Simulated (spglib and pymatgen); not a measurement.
Space group P4/nmm, origin choice 1 (No. 129); a = 4.408 Å, b = 4.408 Å, c = 9.901 Å, α = 90.00°, β = 90.00°, γ = 90.00°

```
atom  site  symmetry       x       y       z
----  ----  --------  ------  ------  ------
Dy      2c       4mm  0.0000  0.5000  0.2413
Ni      2a      -4m2  0.0000  0.0000  0.0000
Ni      2c       4mm  0.5000  0.0000  0.3752
Sb      2b      -4m2  0.5000  0.5000  0.5000
Sb      2c       4mm  0.5000  0.0000  0.1270
```

The cell is strained by +2 % along [010]; perpendicular directions and fractional coordinates are kept.

Task: Which space group has the crystal after this change?

Result: Orthorhombic, point group mmm (order 8, from 16), Pearson symbol oP10. (No energy is implied.) Sites in one of the equivalent settings:

Space group Pmmn, origin choice 1 (No. 59); a = 4.408 Å, b = 4.496 Å, c = 9.901 Å, α = β = γ = 90.00°

```csv
atom,site,symmetry,x,y,z
Dy,2b,mm2,0.0000,0.5000,0.2413
Ni,2a,mm2,0.0000,0.0000,0.0000
Ni,2b,mm2,0.5000,0.0000,0.3752
Sb,2a,mm2,0.5000,0.5000,0.5000
Sb,2b,mm2,0.5000,0.0000,0.1270
```

The structure is the DFT-relaxed one (GGA, GGA+U or r2SCAN) of Materials Project entry mp-1080718. Worked out with spglib and pymatgen to 0.01 Å.
